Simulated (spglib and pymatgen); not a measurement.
A powder of GdZnPO is trigonal.

Simulated powder pattern, Cu Kα, λ = 1.54184 Å (kinematic, ideal powder, no thermal factors, no anomalous dispersion; the 18 strongest lines at most, above 1 %, up to 2θ = 90°):

| 2θ (°) | I/Imax (%) |
|---|---|
| 8.65 | 21 |
| 26.16 | 15 |
| 26.31 | 23 |
| 26.80 | 13 |
| 28.67 | 100 |
| 30.00 | 75 |
| 33.31 | 32 |
| 35.13 | 33 |
| 35.24 | 19 |
| 39.54 | 39 |
| 46.13 | 74 |
| 53.80 | 13 |
| 54.98 | 23 |
| 55.22 | 16 |
| 56.01 | 14 |
| 57.85 | 13 |
| 59.28 | 42 |
| 74.72 | 13 |

Task: Assign Miller indices and find the cell.

Result: Centring R, a = b = 3.935 Å, c = 30.653 Å, α = β = 90.00°, γ = 120.00°. Lines: 8.65° (0003), 26.16° (0009), 26.31° (1 0 -1 1), 26.80° (0 1 -1 2), 28.67° (1 0 -1 4), 30.00° (0 1 -1 5), 33.31° (1 0 -1 7), 35.13° (0 0 0 12), 35.24° (0 1 -1 8), 39.54° (1 0 -1 10), 46.13° (1 1 -2 0), 53.80° (1 1 -2 9), 54.98° (1 0 -1 16), 55.22° (0 2 -2 4), 56.01° (2 0 -2 5), 57.85° (0 1 -1 17), 59.28° (1 1 -2 12), 74.72° (2 1 -3 4). The structure behind the pattern has space group R-3m, hexagonal axes (No. 166); the lines alone need not fix it.

Structure: Materials Project mp-545506, relaxed with DFT. (spglib and pymatgen; tolerance 0.01 Å.)
